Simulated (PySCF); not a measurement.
Gas-phase reaction: Br2 + H2O → HOBr + HBr

Method: PySCF energies plus ideal-gas RRHO corrections (1 bar). † marks an energy on the PBE0/def2-TZVP geometry and frequencies; other levels use their own. MP2 freezes the core. All species are closed-shell singlets. Br: all electrons, no relativistic terms. MP2 isn't extrapolated to the basis-set limit; its ΔH°(298 K) is 97.8 kJ in def2-SVP and 104.0 kJ in def2-TZVPP. The harmonic model lacks anharmonicity and excited electronic states, which grow with temperature; levels with a mode under 35 cm⁻¹ are left out.

ΔH° and ΔS° at 298 K: BLYP/def2-TZVP† 95 kJ, 12 J/K; MP2/def2-SVP† 98 kJ, 12 J/K; MP2/def2-TZVPP† 104 kJ, 12 J/K; PBE/def2-SVP 86 kJ, 12 J/K; PBE0/def2-TZVP 105 kJ, 12 J/K; r2SCAN/def2-TZVP† 99 kJ, 12 J/K.

Problem. With the heat capacities included, give log10 K (1 bar) at 500, 600, 1000, 1400, 1600 K from BLYP/def2-TZVP†, MP2/def2-SVP†, MP2/def2-TZVPP†, PBE/def2-SVP, PBE0/def2-TZVP, r2SCAN/def2-TZVP†.

Solution. 
| T (K) | BLYP/def2-TZVP† | MP2/def2-SVP† | MP2/def2-TZVPP† | PBE/def2-SVP | PBE0/def2-TZVP | r2SCAN/def2-TZVP† |
|---|---|---|---|---|---|---|
| 500 | -9.3 | -9.6 | -10.2 | -8.4 | -10.3 | -9.7 |
| 600 | -7.7 | -7.9 | -8.4 | -6.9 | -8.5 | -8.0 |
| 1000 | -4.3 | -4.5 | -4.8 | -3.9 | -4.8 | -4.6 |
| 1400 | -2.9 | -3.0 | -3.2 | -2.6 | -3.3 | -3.1 |
| 1600 | -2.5 | -2.5 | -2.7 | -2.2 | -2.8 | -2.6 |
